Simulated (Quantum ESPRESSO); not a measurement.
```
CELL_PARAMETERS angstrom
      0.00000     5.38554     5.22557
      5.38554     0.00000     5.22557
      5.38554     5.38554     0.00000
ATOMIC_POSITIONS crystal
  Cs 0.75000 0.75000 0.75000
  Cs 0.25000 0.25000 0.25000
  Li 0.50000 0.50000 0.50000
  Sb 0.00000 0.00000 0.00000
  Cl 0.75131 0.24869 0.24869
  Cl 0.24869 0.75131 0.75131
  Cl 0.24869 0.75131 0.24869
  Cl 0.75131 0.24869 0.75131
  Cl 0.25561 0.25561 0.74439
  Cl 0.74439 0.74439 0.25561
```
The cell was made here from a computed Materials Project entry: strained by -2 % along the cube axis and by +1 % across it, atoms relaxed (PBE without dispersion, pw.x of a modified build of Quantum ESPRESSO, symmetry kept). The parent is Cs2LiSbCl6 in Fm-3m; whether this form has been observed was not checked. Stability against distortions was not tested.

A lattice sum over point charges, one formal value an element (Cs +1, Li +1, Sb +3, Cl -1), with no Sternheimer factor, costs far less than a self-consistent run. Taken along the main axis of each site's self-consistent tensor, it gives:

```
site                    V along that axis, point charges (a.u.)
----------------------  ---------------------------------------
Sb (atom 4)                                               0.000
Cl1 (atoms 5, 6, 7, 8)                                    0.040
Cl2 (atoms 9, 10)                                         0.044
```

### Question
How do the values of a PBE PAW density (pw.x of Quantum ESPRESSO, JTH datasets) with the all-electron reconstruction of Petrilli and co-workers compare?

### Answer
```csv
site,"Vzz, PAW (a.u.)",PAW over point charges
Sb,0.071,–
Cl1,1.189,30
Cl2,1.213,27
```
  Cores are frozen. Against all-electron runs on small test molecules, this scheme's |Vzz| missed by −3 to −9 % on Cl. Sb had no test against all-electron runs. Spin–orbit coupling is left out, a limit on Sb.
